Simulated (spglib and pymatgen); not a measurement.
**Pm in Fm-3m**

Space group Fm-3m (No. 225); a = 5.168 Å, b = 5.168 Å, c = 5.168 Å, α = 90.00°, β = 90.00°, γ = 90.00°

```
atom  site  symmetry       x       y       z
----  ----  --------  ------  ------  ------
Pm      4a      m-3m  0.0000  0.0000  0.0000
```

Problem. How many optical modes are there at Γ, of which symmetry, and which show in IR and Raman spectra?

Solution. Point group m-3m, 1 atom in the primitive cell, 3 modes. Γ = T1u. Acoustic: T1u. IR active: none. Raman active: none. Silent: none. (Labels as in phonopy's character tables, standard setting.)

Coordinates from mp-1186429 of the Materials Project (computed, not measured). Analysis: spglib and pymatgen, 0.01 Å.
